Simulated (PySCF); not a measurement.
Gas-phase reaction: SnH2Cl2 + SnCl2 → SnHCl + SnHCl3

Energies from PySCF (xtb for GFN2), thermal terms from the rigid-rotor harmonic-oscillator model, ideal gas at 1 bar. † marks an energy on the PBE0/def2-TZVP geometry and frequencies; other levels use their own. CCSD(T) freezes the core. All species are closed-shell singlets. Sn: scalar-relativistic def2 core potential, no spin-orbit coupling. SnH2Cl2, SnHCl, SnHCl3: computed as isolated molecules; such fragments, hydroxides, amides, oligomers or adducts are transient or little studied in the gas. CCSD(T) isn't extrapolated to the basis-set limit.

```tsv
level	ΔH°(298 K), kJ
CCSD(T)/def2-SVP†	60
GFN2-xTB	72
PBE0/def2-SVP†	(withheld)
PBE0/def2-TZVP	(withheld)
r2SCAN/def2-TZVP†	74
ωB97M-V/def2-TZVP†	68
ωB97X-V/def2-TZVP†	(withheld)
```

Complete the blanks.


- PBE0/def2-SVP†, ΔH°(298 K), kJ: 72
- PBE0/def2-TZVP, ΔH°(298 K), kJ: 72
- ωB97X-V/def2-TZVP†, ΔH°(298 K), kJ: 68
